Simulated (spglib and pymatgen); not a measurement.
Be3Rh in P6₃/mmc

Space group P6₃/mmc (No. 194); a = b = 4.809 Å, c = 3.743 Å, α = β = 90.00°, γ = 120.00°

```
atom  site  symmetry       x       y       z
----  ----  --------  ------  ------  ------
Be      6h       mm2  0.1602  0.3203  0.2500
Rh      2d      -6m2  0.6667  0.3333  0.2500
```

In the conventional cell, repeated periodically, the Rh atom at (0.6667, 0.3333, 0.2500) of the first cell is replaced by Sc; no atom relaxes.

Q: Which space group has the crystal after this change?

A: Hexagonal, point group -6m2 (order 12, from 24), Pearson symbol hP8. (No energy is implied.) Sites in one of the equivalent settings:

Space group P-6m2 (No. 187); a = b = 4.809 Å, c = 3.743 Å, α = β = 90.00°, γ = 120.00°

```
atom  site  symmetry       x       y       z
----  ----  --------  ------  ------  ------
Be      3j       mm2  0.1602  0.3203  0.0000
Be      3k       mm2  0.3203  0.1602  0.5000
Rh      1d      -6m2  0.3333  0.6667  0.5000
Sc      1e      -6m2  0.6667  0.3333  0.0000
```

Coordinates from mp-864894 of the Materials Project (computed, not measured). (spglib and pymatgen; tolerance 0.01 Å.)
